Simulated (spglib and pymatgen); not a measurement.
Space group P-4n2 (No. 118); a = 7.6505 Å, b = 7.6505 Å, c = 5.9711 Å, α = 90.00°, β = 90.00°, γ = 90.00°

```json
[
 {"atom": "Li", "site": "2d", "symmetry": "2.22", "x": "0.5000", "y": "0.0000", "z": "0.2500"},
 {"atom": "Gd", "site": "2c", "symmetry": "2.22", "x": "0.0000", "y": "0.5000", "z": "0.2500"},
 {"atom": "S", "site": "4g", "symmetry": "..2", "x": "0.7215", "y": "0.2215", "z": "0.2500"},
 {"atom": "O", "site": "8i", "symmetry": "1", "x": "0.5875", "y": "0.1828", "z": "0.0696"},
 {"atom": "O", "site": "8i", "symmetry": "1", "x": "0.1001", "y": "0.7939", "z": "0.1562"}
]
```

The cell is strained by -2 % along [001]; perpendicular directions and fractional coordinates are kept.

What space group results, and how do the sites split?

Tetragonal, point group -42m (order 8, from 8), Pearson symbol tP24. Geometry alone; nothing is said of energy. Sites in one of the equivalent settings:

Space group P-4n2 (No. 118); a = b = 7.651 Å, c = 5.852 Å, α = β = γ = 90.00°

```
atom  site  symmetry       x       y       z
----  ----  --------  ------  ------  ------
Li      2d      2.22  0.5000  0.0000  0.2500
Gd      2c      2.22  0.0000  0.5000  0.2500
S       4g       ..2  0.7215  0.2215  0.2500
O       8i         1  0.5875  0.1828  0.0696
O       8i         1  0.1001  0.7939  0.1562
```

Coordinates from mp-1211108 of the Materials Project (computed, not measured). Worked out with spglib and pymatgen to 0.01 Å.
